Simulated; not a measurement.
## Mo(100) with 4 layers of random Mo-V, 2x2: scattering by chemical disorder

Wanted: resistance against the alloy's length, first Mo(100) with 4 layers of random Mo-V, 2x2.

Calculated with an electronic-structure code; plane-wave DFT, PBE, PAW files; ballistic transport by layer matching (Landauer), zero bias; PAW set soft_1.

## 1. Set-up

The cell holds 56 atoms: 44 Mo and 12 V. Cell: a = 6.294 Å, b = 6.294 Å, c = 22.029 Å, α = 90.0°, β = 90.0°, γ = 90.0°. It derives from Mo. Regions: lead, 40 atoms (40 Mo); scattering region, 16 atoms (12 V and 4 Mo). The structure is stacked along c, and the current runs across the ab planes.

## 2. With 4 alloy layers

In 4 layers a share of 0.75 of the sites is given to V at random. The layers about the cell's end stay perfect and serve as the lead. Energies from -0.05 to 0.05 eV in steps of 0.05 eV are too few for the program's thermal sum, so it prints no conductance; for a metal the transmission near the Fermi level serves, at a fraction of the cost.

input.yaml reads:

```yaml
crystal:
  lattice:
    - [6.294, 0.0, 0.0]
    - [0.0, 6.294, 0.0]
    - [0.0, 0.0, 22.029]
  atoms:
    - { symbol: Mo, position: [0.0, 0.0, 0.0357142857] }
    - { symbol: Mo, position: [0.0, 0.5, 0.0357142857] }
    - { symbol: Mo, position: [0.5, 0.0, 0.0357142857] }
    - { symbol: Mo, position: [0.5, 0.5, 0.0357142857] }
    - { symbol: Mo, position: [0.25, 0.25, 0.1071428571] }
    - { symbol: Mo, position: [0.25, 0.75, 0.1071428571] }
    - { symbol: Mo, position: [0.75, 0.25, 0.1071428571] }
    - { symbol: Mo, position: [0.75, 0.75, 0.1071428571] }
    - { symbol: Mo, position: [0.0, 0.0, 0.1785714286] }
    - { symbol: Mo, position: [0.0, 0.5, 0.1785714286] }
    - { symbol: Mo, position: [0.5, 0.0, 0.1785714286] }
    - { symbol: Mo, position: [0.5, 0.5, 0.1785714286] }
    - { symbol: Mo, position: [0.25, 0.25, 0.25] }
    - { symbol: Mo, position: [0.25, 0.75, 0.25] }
    - { symbol: Mo, position: [0.75, 0.25, 0.25] }
    - { symbol: Mo, position: [0.75, 0.75, 0.25] }
    - { symbol: Mo, position: [0.0, 0.0, 0.3214285714] }
    - { symbol: Mo, position: [0.0, 0.5, 0.3214285714] }
    - { symbol: Mo, position: [0.5, 0.0, 0.3214285714] }
    - { symbol: Mo, position: [0.5, 0.5, 0.3214285714] }
    - { symbol: V, position: [0.25, 0.25, 0.3928571429] }
    - { symbol: Mo, position: [0.25, 0.75, 0.3928571429] }
    - { symbol: V, position: [0.75, 0.25, 0.3928571429] }
    - { symbol: V, position: [0.75, 0.75, 0.3928571429] }
    - { symbol: V, position: [0.0, 0.0, 0.4642857143] }
    - { symbol: Mo, position: [0.0, 0.5, 0.4642857143] }
    - { symbol: V, position: [0.5, 0.0, 0.4642857143] }
    - { symbol: V, position: [0.5, 0.5, 0.4642857143] }
    - { symbol: V, position: [0.25, 0.25, 0.5357142857] }
    - { symbol: V, position: [0.25, 0.75, 0.5357142857] }
    - { symbol: Mo, position: [0.75, 0.25, 0.5357142857] }
    - { symbol: V, position: [0.75, 0.75, 0.5357142857] }
    - { symbol: V, position: [0.0, 0.0, 0.6071428571] }
    - { symbol: V, position: [0.0, 0.5, 0.6071428571] }
    - { symbol: Mo, position: [0.5, 0.0, 0.6071428571] }
    - { symbol: V, position: [0.5, 0.5, 0.6071428571] }
    - { symbol: Mo, position: [0.25, 0.25, 0.6785714286] }
    - { symbol: Mo, position: [0.25, 0.75, 0.6785714286] }
    - { symbol: Mo, position: [0.75, 0.25, 0.6785714286] }
    - { symbol: Mo, position: [0.75, 0.75, 0.6785714286] }
    - { symbol: Mo, position: [0.0, 0.0, 0.75] }
    - { symbol: Mo, position: [0.0, 0.5, 0.75] }
    - { symbol: Mo, position: [0.5, 0.0, 0.75] }
    - { symbol: Mo, position: [0.5, 0.5, 0.75] }
    - { symbol: Mo, position: [0.25, 0.25, 0.8214285714] }
    - { symbol: Mo, position: [0.25, 0.75, 0.8214285714] }
    - { symbol: Mo, position: [0.75, 0.25, 0.8214285714] }
    - { symbol: Mo, position: [0.75, 0.75, 0.8214285714] }
    - { symbol: Mo, position: [0.0, 0.0, 0.8928571429] }
    - { symbol: Mo, position: [0.0, 0.5, 0.8928571429] }
    - { symbol: Mo, position: [0.5, 0.0, 0.8928571429] }
    - { symbol: Mo, position: [0.5, 0.5, 0.8928571429] }
    - { symbol: Mo, position: [0.25, 0.25, 0.9642857143] }
    - { symbol: Mo, position: [0.25, 0.75, 0.9642857143] }
    - { symbol: Mo, position: [0.75, 0.25, 0.9642857143] }
    - { symbol: Mo, position: [0.75, 0.75, 0.9642857143] }
kpoints:
  mp_grid: { grid: [4, 4, 1] }
hamiltonian:
  xc: pbe
  pseudopotentials: { kind: paw, paw: { folder: soft_1 } }
scf:
  occupations: { method: fermi_dirac, width: 0.1 }
output:
  transmission: { leads: [[0, 4]], kmesh: [8, 8], e_range: [-0.05, 0.05], de: 0.05 }
  write_potential: true
  write_density: true
  volumetric_format: npy
```

Started as:

```console
dft run input.yaml --threads 4 --pin off --max-ram 15360MiB --backend cpu --events-out ev --progress --plain --runs-dir out
```

Numbers of over 12 decimals in the logs are rounded to 6 here.

What it wrote:

```text
Engine: dft, aarch64-unknown-linux-gnu
Pseudopotentials: kind: paw
Pseudopotential: Mo, paw, valence charge 14, recommended cutoff 420 eV (normal), soft_1/Mo.paw
Pseudopotential: V, paw, valence charge 13, recommended cutoff 420 eV (normal), soft_1/V.paw
Functional definition: PBE
  parameter kappa = 0.804
  parameter beta = 0.066725
  exchange = pbe_x(kappa = kappa, mu = beta*pi^2/3)
  correlation = pbe_c(beta = beta)
Crystal: 56 atoms, lattice volume = 872.666 Å³
Basis set: ecut = 420 eV, 17109 PW (Γ)
Bands: 464, of which v1, the nominal top of the filled ones, is band 386 counted from 1 (385 counted from 0)
Symmetry: 4 space group operations
Space group: C2/m (ITA 12), of the structure as read, at distance tolerance 9.6e-5 Å
k-points: 7 of 16
Non-local potential: Mo, projectors of the file, l = 0: 3, l = 1: 2, l = 2: 2, l = 3: 1
Non-local potential: V, projectors of the file, l = 0: 3, l = 1: 2, l = 2: 3, l = 3: 1
PAW form: soft (Blöchl's): semilocal exchange-correlation on the pseudo side does not see the compensation charge
PAW one-centre angular grid: Mo, 590 points (default); XC on 64 Gauss nodes
PAW one-centre angular grid: V, 590 points (default); XC on 64 Gauss nodes
Initial density: superposition of atomic densities (chi_scale 0.1, normalization cell, long waves of neutral atoms (reshape's long-wave potential 10.55 eV rms, cloud 3.07 Å wide))
Initial wavefunctions: pseudopotential atomic-orbital guess
Functional: x = pbe(κ = 0.804, μ = 0.219515), c = pbe(β = 0.066725)
SCF iter   1: F=—  HF=-253212.434604 eV  |F-HF|=—  |Δ(HF+E_count)|=         —  Δρ=3.90e-1  dr2=1.51e4  ethr=3.10e-3  ⟨swp⟩=5.7  Hψ=10998  notcnv=0  defer=1
preconditioner: auto → Kerker (q_TF=auto, 2.673 Å⁻¹)  [metal: Δε(μ)=0.003 eV  Ē_g=4.260 eV  σ=0.100 eV  W_gap=0.01  n_scr=286 (ndim 8)  ℏωp=22.6 eV  f_vac=0.000  D(μ)=69.88/eV (n_scr^D=814)]
SCF iter   2: F=—  HF=-253056.684709 eV  |F-HF|=—  |Δ(HF+E_count)|=    1.56e2  Δρ=1.10e-1  dr2=1.10e3  ethr=3.10e-3  ⟨swp⟩=6.1  Hψ=8906  notcnv=0  defer=19
SCF iter   3: F=—  HF=-253025.835553 eV  |F-HF|=—  |Δ(HF+E_count)|=    3.08e1  Δρ=5.22e-2  dr2=4.77e2  ethr=3.10e-3  ⟨swp⟩=4.0  Hψ=7808  notcnv=0
SCF iter   4: F=—  HF=-253018.158735 eV  |F-HF|=—  |Δ(HF+E_count)|=    7.68e0  Δρ=1.44e-2  dr2=4.36e1  ethr=3.10e-3  ⟨swp⟩=4.4  Hψ=7366  notcnv=0
SCF iter   5: F=—  HF=-253017.386455 eV  |F-HF|=—  |Δ(HF+E_count)|=   7.72e-1  Δρ=5.63e-3  dr2=1.73e0  ethr=3.10e-3  ⟨swp⟩=4.0  Hψ=6505  notcnv=0
SCF iter   6: F=—  HF=-253017.350949 eV  |F-HF|=—  |Δ(HF+E_count)|=   3.55e-2  Δρ=1.21e-3  dr2=1.39e-2  ethr=2.23e-4  ⟨swp⟩=4.6  Hψ=4415  notcnv=0  defer=1
SCF iter   7: F=—  HF=-253017.350392 eV  |F-HF|=—  |Δ(HF+E_count)|=   5.57e-4  Δρ=3.79e-4  dr2=1.31e-2  ethr=1.80e-6  ⟨swp⟩=2.0  Hψ=5014  notcnv=0
SCF iter   8: F=—  HF=-253017.350220 eV  |F-HF|=—  |Δ(HF+E_count)|=   1.72e-4  Δρ=7.35e-5  dr2=9.00e-5  ethr=1.70e-6  ⟨swp⟩=1.0  Hψ=3248  notcnv=0
SCF iter   9: F=—  HF=-253017.349483 eV  |F-HF|=—  |Δ(HF+E_count)|=   7.37e-4  Δρ=2.96e-5  dr2=1.95e-5  ethr=1.17e-8  ⟨swp⟩=2.0  Hψ=5652  notcnv=0
SCF iter  10: F=—  HF=-253017.349483 eV  |F-HF|=—  |Δ(HF+E_count)|=   8.13e-7  Δρ=5.30e-6  dr2=8.73e-7  ethr=2.53e-9  ⟨swp⟩=2.0  Hψ=3361  notcnv=0
SCF iter  11: F=-253017.349483 eV  HF=-253017.349483 eV  |F-HF|=4.26e-8  |Δ(HF+E_count)|=   5.24e-8  Δρ=1.55e-6  dr2=4.79e-8  ethr=1.30e-11  ⟨swp⟩=8.0  Hψ=10029  notcnv=0
SCF 1 converged in 11 iterations: F = -253017.349483 eV  dr2 = 4.79e-8
  greatest PAW one-centre occupation: 1.000 electrons in one spin orbital (limit 2), on the V atom at site 33 (counted from 0), in its partial waves of l = 0
transmission: 90 of 882 steps passed
transmission: 177 of 882 steps passed
[...]
transmission: 882 of 882 steps passed
SCF converged after 11 iterations
Free energy (F): -253017.349483 eV
Harris-Foulkes:  -253017.349483 eV  (|F-HF|=4.26e-8)
Internal energy: -253016.059930 eV  (E = F + TS)
E sigma→0 (E₀):  -253016.704706 eV
Entropy (-TS):   -1.289553 eV (-23.028 meV/atom)
Fermi energy:    19.524433 eV
--- Per-component energies (eV) ---
  E_band       = -4603.202272
  E_kinetic    = 22088.923744
  E_local      = -47364.019576  (includes V_loc(G=0)·N_el)
  E_nonlocal   = 7479.037520
  E_hartree    = 17077.079534
  E_xc         = -9128.379018
  E_vxc        = -11405.102587  (∫ρ·V_xc dr)
  E_paw        = -154812.869577  (= ΣΔE_a)
  E_vpaw       = -9556.223482  (= ΣTr[D̂ρ^β])
  E_aug_tail   = 0.014886  (compensation charges beyond the density's cutoff)
  E_ewald      = -88355.847443
  E_smearing   = -1.289553  (= −TS)
  E_closure    = -0.000000  (closes the sum)
  Σ components = -253017.349483   (vs F -253017.349483, Δ=0.00e0)
--- Band table (eV; the first three rows and the last of 7) ---
  k-point 0: bands = [... 382 lower, 19.6783, 19.7095, 19.8113, 19.8137, 19.8173, 19.8274, 19.8536, 19.8582, ... 74 higher]
  k-point 1: bands = [... 382 lower, 19.5501, 19.5531, 19.6465, 19.6524, 19.7836, 19.8168, 19.8224, 19.8286, ... 74 higher]
  k-point 2: bands = [... 382 lower, 19.1848, 19.1889, 19.2285, 19.2901, 19.3420, 19.4091, 19.8408, 19.8426, ... 74 higher]
  k-point 6: bands = [... 382 lower, 18.8653, 18.9042, 18.9048, 18.9845, 19.0210, 19.0335, 19.3376, 19.3983, ... 74 higher]
--- Transmission ---
  basis      : 349 plane waves across, 42 finite elements along
  points     : 21, standing for a mesh of 8 x 8
  energies   : 3 from -0.050000 to 0.050000 eV about the Fermi level, 0.050000 eV apart; the leads are filled to 0.000000 eV, and channels, transmission and decay are at 0.000000 eV
  crystal 0  : Mo4, at the sites [0, 4], period 1.5735 Å, over 15.73 Å; its Hamiltonian steps by up to 5.1 meV
    offset         : up to 0.0000 Å between an atom of the period and one for which it stands
    channels       : 6.593750e0 a spin
    conductance    : none, the energies end too early or step too widely for 300 K: set another output.transmission.e_range or a lower de, or, where they end at an eighth of basis.ecutwfc, a higher one
    slowest decay  : 0.0474 /Å at (0.5000, 0.3750)
  junction   : crystal 0 to crystal 0, 0.70 to 21.15 Å
    transmission   : 3.696199e0 a spin
    conductance    : none, the energies end too early or step too widely for 300 K: set another output.transmission.e_range or a lower de, or, where they end at an eighth of basis.ecutwfc, a higher one
```

Wall time 7.4 min (4 threads of Arm Neoverse V1, shared host); peak memory 7.8 GiB.

Reading the cycles: dr2 is the Hartree energy of the density residual (eV), the measure of convergence; HF is the Harris–Foulkes estimate of the energy, which meets the free energy F at convergence.

This run has no spin polarisation, although V can carry a moment.

This step gave:

```
free energy                                    : -253017.3495 eV
energy at zero smearing                        : -253016.7047 eV
Fermi energy                                   : 19.52 eV
cell area                                      : 39.61 Å²
transmission per spin nearest the Fermi level  : 3.696
open channels per spin nearest the Fermi level : 6.594
step of the lead's potential                   : 5.1 meV
```

Per spin. The transmission, zone mean by energy, zero at the Fermi level:

```
energy (eV)  transmission, zone mean
    -0.0500                     3.76
     0.0000                     3.70
     0.0500                     3.75
```

Per spin. Table of open channels, zone mean, lead by energy, zero at the Fermi level:

```
energy (eV)  open channels, zone mean, lead
    -0.0500                            6.59
     0.0000                            6.59
     0.0500                            6.84
```

Transmission over k1 and k2. At 0.0000 eV from the Fermi level.

Ten even steps from '_' (0.00) to '@' (8.47):
```
__....::++::....
::..::##@@##....
::::##@@@@%%##::
--++@@@@%%@@@@++
::::##%%@@@@##::
::....##@@##::..
__....::++::....
____::::--::::__
```
Columns: k1 (b1) from -0.5 to 0.375; rows upwards: k2 (b2) from -0.5 to 0.375.

Open channels over k1 and k2. At 0.0000 eV from the Fermi level.

Ten even steps from '0' (0.0) to '9' (15.0):
```
00134310
21379731
23799973
24999994
23799973
21379731
00134310
00222220
```
Columns: k1 (b1) from -0.5 to 0.375; rows upwards: k2 (b2) from -0.5 to 0.375.

Over the solved energies the transmission per spin lies between 3.70 and 3.76, out of 6.68 channels of the lead on average (up to 6.84).

## 3. With 8 alloy layers

In 8 layers a share of 0.75 of the sites is given to V at random. A fresh draw is used; the growth of the resistance with length is what counts.

System of this step: Mo(100) with 8 layers of random Mo-V, 2x2. The cell holds 72 atoms: 48 Mo and 24 V. Cell: a = 6.294 Å, b = 6.294 Å, c = 28.323 Å, α = 90.0°, β = 90.0°, γ = 90.0°. It derives from Mo. Regions: lead, 40 atoms (40 Mo); scattering region, 32 atoms (8 Mo and 24 V). The structure is stacked along c, and the current runs across the ab planes.

input.yaml reads:

```yaml
crystal:
  lattice:
    - [6.294, 0.0, 0.0]
    - [0.0, 6.294, 0.0]
    - [0.0, 0.0, 28.323]
  atoms:
    - { symbol: Mo, position: [0.0, 0.0, 0.0277777778] }
    - { symbol: Mo, position: [0.0, 0.5, 0.0277777778] }
    - { symbol: Mo, position: [0.5, 0.0, 0.0277777778] }
    - { symbol: Mo, position: [0.5, 0.5, 0.0277777778] }
    - { symbol: Mo, position: [0.25, 0.25, 0.0833333333] }
    - { symbol: Mo, position: [0.25, 0.75, 0.0833333333] }
    - { symbol: Mo, position: [0.75, 0.25, 0.0833333333] }
    - { symbol: Mo, position: [0.75, 0.75, 0.0833333333] }
    - { symbol: Mo, position: [0.0, 0.0, 0.1388888889] }
    - { symbol: Mo, position: [0.0, 0.5, 0.1388888889] }
    - { symbol: Mo, position: [0.5, 0.0, 0.1388888889] }
    - { symbol: Mo, position: [0.5, 0.5, 0.1388888889] }
    - { symbol: Mo, position: [0.25, 0.25, 0.1944444444] }
    - { symbol: Mo, position: [0.25, 0.75, 0.1944444444] }
    - { symbol: Mo, position: [0.75, 0.25, 0.1944444444] }
    - { symbol: Mo, position: [0.75, 0.75, 0.1944444444] }
    - { symbol: Mo, position: [0.0, 0.0, 0.25] }
    - { symbol: Mo, position: [0.0, 0.5, 0.25] }
    - { symbol: Mo, position: [0.5, 0.0, 0.25] }
    - { symbol: Mo, position: [0.5, 0.5, 0.25] }
    - { symbol: Mo, position: [0.25, 0.25, 0.3055555556] }
    - { symbol: V, position: [0.25, 0.75, 0.3055555556] }
    - { symbol: V, position: [0.75, 0.25, 0.3055555556] }
    - { symbol: V, position: [0.75, 0.75, 0.3055555556] }
    - { symbol: V, position: [0.0, 0.0, 0.3611111111] }
    - { symbol: V, position: [0.0, 0.5, 0.3611111111] }
    - { symbol: V, position: [0.5, 0.0, 0.3611111111] }
    - { symbol: Mo, position: [0.5, 0.5, 0.3611111111] }
    - { symbol: V, position: [0.25, 0.25, 0.4166666667] }
    - { symbol: V, position: [0.25, 0.75, 0.4166666667] }
    - { symbol: V, position: [0.75, 0.25, 0.4166666667] }
    - { symbol: Mo, position: [0.75, 0.75, 0.4166666667] }
    - { symbol: V, position: [0.0, 0.0, 0.4722222222] }
    - { symbol: V, position: [0.0, 0.5, 0.4722222222] }
    - { symbol: Mo, position: [0.5, 0.0, 0.4722222222] }
    - { symbol: V, position: [0.5, 0.5, 0.4722222222] }
    - { symbol: V, position: [0.25, 0.25, 0.5277777778] }
    - { symbol: V, position: [0.25, 0.75, 0.5277777778] }
    - { symbol: V, position: [0.75, 0.25, 0.5277777778] }
    - { symbol: V, position: [0.75, 0.75, 0.5277777778] }
    - { symbol: Mo, position: [0.0, 0.0, 0.5833333333] }
    - { symbol: V, position: [0.0, 0.5, 0.5833333333] }
    - { symbol: Mo, position: [0.5, 0.0, 0.5833333333] }
    - { symbol: V, position: [0.5, 0.5, 0.5833333333] }
    - { symbol: V, position: [0.25, 0.25, 0.6388888889] }
    - { symbol: V, position: [0.25, 0.75, 0.6388888889] }
    - { symbol: V, position: [0.75, 0.25, 0.6388888889] }
    - { symbol: V, position: [0.75, 0.75, 0.6388888889] }
    - { symbol: V, position: [0.0, 0.0, 0.6944444444] }
    - { symbol: V, position: [0.0, 0.5, 0.6944444444] }
    - { symbol: Mo, position: [0.5, 0.0, 0.6944444444] }
    - { symbol: Mo, position: [0.5, 0.5, 0.6944444444] }
    - { symbol: Mo, position: [0.25, 0.25, 0.75] }
    - { symbol: Mo, position: [0.25, 0.75, 0.75] }
    - { symbol: Mo, position: [0.75, 0.25, 0.75] }
    - { symbol: Mo, position: [0.75, 0.75, 0.75] }
    - { symbol: Mo, position: [0.0, 0.0, 0.8055555556] }
    - { symbol: Mo, position: [0.0, 0.5, 0.8055555556] }
    - { symbol: Mo, position: [0.5, 0.0, 0.8055555556] }
    - { symbol: Mo, position: [0.5, 0.5, 0.8055555556] }
    - { symbol: Mo, position: [0.25, 0.25, 0.8611111111] }
    - { symbol: Mo, position: [0.25, 0.75, 0.8611111111] }
    - { symbol: Mo, position: [0.75, 0.25, 0.8611111111] }
    - { symbol: Mo, position: [0.75, 0.75, 0.8611111111] }
    - { symbol: Mo, position: [0.0, 0.0, 0.9166666667] }
    - { symbol: Mo, position: [0.0, 0.5, 0.9166666667] }
    - { symbol: Mo, position: [0.5, 0.0, 0.9166666667] }
    - { symbol: Mo, position: [0.5, 0.5, 0.9166666667] }
    - { symbol: Mo, position: [0.25, 0.25, 0.9722222222] }
    - { symbol: Mo, position: [0.25, 0.75, 0.9722222222] }
    - { symbol: Mo, position: [0.75, 0.25, 0.9722222222] }
    - { symbol: Mo, position: [0.75, 0.75, 0.9722222222] }
kpoints:
  mp_grid: { grid: [4, 4, 1] }
hamiltonian:
  xc: pbe
  pseudopotentials: { kind: paw, paw: { folder: soft_1 } }
scf:
  occupations: { method: fermi_dirac, width: 0.1 }
output:
  transmission: { leads: [[0, 4]], kmesh: [8, 8], e_range: [-0.05, 0.05], de: 0.05 }
  write_potential: true
  write_density: true
  volumetric_format: npy
```

What it wrote:

```text
[...]
Crystal: 72 atoms, lattice volume = 1122.000 Å³
Basis set: ecut = 420 eV, 21955 PW (Γ)
Bands: 591, of which v1, the nominal top of the filled ones, is band 492 counted from 1 (491 counted from 0)
Symmetry: 1 space group operations
[...]
k-points: 10 of 16 (time reversal used)
[...]
SCF iter   1: F=—  HF=-308025.583099 eV  |F-HF|=—  |Δ(HF+E_count)|=         —  Δρ=3.85e-1  dr2=3.67e4  ethr=3.10e-3  ⟨swp⟩=5.5  Hψ=20371  notcnv=0  defer=1
[...]
SCF iter  13: F=-307789.955815 eV  HF=-307789.955815 eV  |F-HF|=8.85e-9  |Δ(HF+E_count)|=   7.22e-9  Δρ=4.97e-7  dr2=9.58e-9  ethr=1.02e-11  ⟨swp⟩=9.0  Hψ=20589  notcnv=0
SCF 1 converged in 13 iterations: F = -307789.955815 eV  dr2 = 9.58e-9
[...]
transmission: 186 of 1836 steps passed
transmission: 369 of 1836 steps passed
[...]
transmission: 1836 of 1836 steps passed
SCF converged after 13 iterations
Free energy (F): -307789.955815 eV
[...]
Internal energy: -307787.751516 eV  (E = F + TS)
E sigma→0 (E₀):  -307788.853666 eV
Entropy (-TS):   -2.204299 eV (-30.615 meV/atom)
Fermi energy:    18.667933 eV
[...]
--- Band table (eV; the first three rows and the last of 10) ---
  k-point 0: bands = [... 488 lower, 18.8229, 18.8426, 18.8646, 18.8686, 18.8803, 18.8849, 18.8874, 18.9269, ... 95 higher]
  k-point 1: bands = [... 488 lower, 18.7319, 18.7464, 18.7592, 18.7644, 18.7755, 18.7854, 18.8109, 18.9139, ... 95 higher]
  k-point 2: bands = [... 488 lower, 18.4807, 18.4986, 18.5022, 18.5359, 18.5462, 18.5769, 18.6445, 18.7619, ... 95 higher]
  k-point 9: bands = [... 488 lower, 18.0909, 18.0981, 18.1163, 18.1339, 18.1377, 18.1643, 18.1730, 18.1850, ... 95 higher]
--- Transmission ---
  basis      : 349 plane waves across, 54 finite elements along
  points     : 34, standing for a mesh of 8 x 8
[...]
channels       : 6.656250e0 a spin
[...]
slowest decay  : 0.0492 /Å at (0.5000, 0.3750)
  junction   : crystal 0 to crystal 0, 0.70 to 27.45 Å
    transmission   : 3.455874e0 a spin
[...]
```

The job ended after 22 min (4 threads; peak memory 8 GiB; 84 min of CPU time).

Numbers from this step:

```yaml
free_energy: -307789.9558 eV
energy_at_zero_smearing: -307788.8537 eV
fermi_energy: 18.67 eV
transmission_per_spin_nearest_the_fermi_level: 3.456
open_channels_per_spin_nearest_the_fermi_level: 6.656
step_of_the_lead_s_potential: 3.1 meV
```

Per spin. Table of transmission, zone mean by energy, zero at the Fermi level:

```
energy (eV)  transmission, zone mean
    -0.0500                     3.52
     0.0000                     3.46
     0.0500                     3.40
```

Over the solved energies the transmission per spin lies between 3.40 and 3.52, out of 6.70 channels of the lead on average (up to 6.84).

(Continued in part 2 of 2.)

[Logs are printed without paths, hosts, clocks, repeated set-up lines and the standing remarks that a program may print on its own settings, such as how far it seeks lower states.]

[Hosts, paths, dates, database ids (printed as entryN), source tags and the programs' standing remarks are cut or masked in the printed files.]
